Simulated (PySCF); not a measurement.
H4Si2, SMILES [SiH2]=[SiH2]. Heavy atoms are numbered as in [SiH2:1]=[SiH2:2]. Hydrogens are named by the atom that carries them.

Coordinates come from a TPSSh-D3(BJ)/def2-TZVP optimisation.

Level of theory: PySCF with PBE0/pcSseg-2.

GIAO shieldings, no solvent; atoms alike by connectivity are averaged. δ = σ(ref) − σ: ²⁹Si against TMS (σ = 341.9 ppm); ¹H against TMS (σ = 31.54 ppm), references at their B3LYP-D3(BJ)/def2-TZVP geometries, non-relativistic.

### Question
Estimate the chemical shifts. (An estimate is asked for; the answer gives what the named calculation found.)

### Answer

```csv
nucleus,atoms,count,δ (ppm)
²⁹Si,Si1 (SiH2),2,85.7
¹H,H on Si1,4,5.59
```
